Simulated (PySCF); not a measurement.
Gas-phase reaction: InH₃ + 3 C₄H₁₀ (n-butane) → In(CH₃)₃ + 3 C₃H₈

Method: PySCF energies plus ideal-gas RRHO corrections (1 bar). S°(298 K) at PBE0/def2-TZVP differs from the NASA 1993 table for C₄H₁₀ (n-butane) (-9 J/mol/K); whether the harmonic model or the table's entry is off was not settled. † marks an energy on the PBE0/def2-TZVP geometry and frequencies; other levels use their own. MP2 and CCSD(T) freeze the core. All species are closed-shell singlets. B3LYP is the form with VWN-RPA correlation. In: scalar-relativistic def2 core potential, no spin-orbit coupling. Methyl groups turn as free rotors in In(CH₃)₃. InH₃: computed as isolated molecules; such fragments, hydroxides, amides, oligomers or adducts are transient or little studied in the gas. MP2 isn't extrapolated to the basis-set limit; its ΔH°(298 K) is -29.7 kJ in def2-SVP and -79.2 kJ in def2-TZVPP. CCSD(T) isn't extrapolated to the basis-set limit. The harmonic model lacks anharmonicity and excited electronic states, which grow with temperature; levels with a mode under 35 cm⁻¹ are left out. Internal rotation in C₄H₁₀ (n-butane), C₃H₈ is treated as a harmonic vibration of one conformer, which makes the entropy rough. Soft modes under 120 cm⁻¹ make the harmonic entropy rough for In(CH₃)₃.

```
level               ΔE electronic, kJ  ΔH°(298 K), kJ  ΔS°(298 K), J/K  ΔG°(600 K), kJ
------------------  -----------------  --------------  ---------------  --------------
B3LYP/def2-TZVP†                  -70             -60               46             -88
CCSD(T)/def2-SVP†                 -28             -19               46             -47
MP2/def2-TZVPP†                   -89             -79               46            -107
PBE0/def2-TZVP                    -62             -52               46             -80
ωB97M-V/def2-TZVP†                -59             -50               46             -78
```
ΔH° is lowest at MP2/def2-TZVPP† and highest at CCSD(T)/def2-SVP†. No reference value is set beside these.
